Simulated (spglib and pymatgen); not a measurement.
```cif
data_HCu2K3O14P4
_chemical_formula_sum 'K3 Cu2 H1 P4 O14'
_space_group_name_H-M_alt 'P-1'
_space_group_IT_number 2
_space_group_name_Hall '-P 1'
_cell_length_a 5.26175
_cell_length_b 5.52086
_cell_length_c 12.69133
_cell_angle_alpha 90.603
_cell_angle_beta 100.439
_cell_angle_gamma 117.173
loop_
_space_group_symop_operation_xyz
  'x, y, z'
  '-x, -y, -z'
loop_
_atom_site_label
_atom_site_type_symbol
_atom_site_symmetry_multiplicity
_atom_site_Wyckoff_symbol
_atom_site_fract_x
_atom_site_fract_y
_atom_site_fract_z
_atom_site_occupancy
K1 K 1 b 0.00000 0.00000 0.50000 1
K2 K 2 i 0.20270 0.84980 0.06340 1
Cu1 Cu 2 i 0.97220 0.22650 0.22010 1
H1 H 1 h 0.50000 0.50000 0.50000 1
P1 P 2 i 0.58630 0.53100 0.15900 1
P2 P 2 i 0.55930 0.29030 0.35190 1
O1 O 2 i 0.34650 0.43820 0.71060 1
O2 O 2 i 0.25250 0.37490 0.12320 1
O3 O 2 i 0.72900 0.36200 0.12680 1
O4 O 2 i 0.28760 0.18670 0.87630 1
O5 O 2 i 0.23380 0.11200 0.30970 1
O6 O 2 i 0.74260 0.15700 0.33070 1
O7 O 2 i 0.63310 0.39430 0.47080 1
```

Q: Decompose the zone-centre vibrations into irreducible representations and say which are IR or Raman active.

A: Point group -1, 24 atoms in the primitive cell, 72 modes. Γ = 33Ag + 39Au. Acoustic: 3Au. IR active: 36Au. Raman active: 33Ag. Silent: none. (Labels as in phonopy's character tables, standard setting.)

The structure is the DFT-relaxed one (GGA, GGA+U or r2SCAN) of Materials Project entry mp-695887. Analysis: spglib and pymatgen, 0.01 Å.
